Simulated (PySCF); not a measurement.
Gas-phase reaction: GeH₂ + H₂S → GeS + 2 H₂

Computed with PySCF (xtb for GFN2) and rigid-rotor harmonic-oscillator thermochemistry at 1 bar. † marks an energy on the PBE0/def2-TZVP geometry and frequencies; other levels use their own. MP2 freezes the core. 6-31G* has spherical d functions here. All species are closed-shell singlets. B3LYP is the form with VWN-RPA correlation. Ge: all electrons, no relativistic terms. GeH₂: computed as isolated molecules; such fragments, hydroxides, amides, oligomers or adducts are transient or little studied in the gas. MP2 isn't extrapolated to the basis-set limit.

```json
[
 {"level": "B3LYP/6-31G*", "ΔH°(298 K), kJ": "-129"},
 {"level": "B3LYP/def2-TZVP†", "ΔH°(298 K), kJ": "-115"},
 {"level": "GFN2-xTB", "ΔH°(298 K), kJ": "-50"},
 {"level": "HF/def2-TZVP†", "ΔH°(298 K), kJ": "-72"},
 {"level": "MP2/def2-TZVPP†", "ΔH°(298 K), kJ": "[?]"},
 {"level": "PBE/def2-SVP", "ΔH°(298 K), kJ": "-112"},
 {"level": "PBE0/def2-QZVP†", "ΔH°(298 K), kJ": "[?]"},
 {"level": "LDA/def2-TZVP†", "ΔH°(298 K), kJ": "[?]"},
 {"level": "ωB97M-V/def2-TZVP†", "ΔH°(298 K), kJ": "-101"},
 {"level": "ωB97X-V/def2-TZVP†", "ΔH°(298 K), kJ": "[?]"}
]
```

Q: Fill in the missing entries.

A: 
- MP2/def2-TZVPP†, ΔH°(298 K), kJ: -132
- PBE0/def2-QZVP†, ΔH°(298 K), kJ: -99
- LDA/def2-TZVP†, ΔH°(298 K), kJ: -95
- ωB97X-V/def2-TZVP†, ΔH°(298 K), kJ: -91
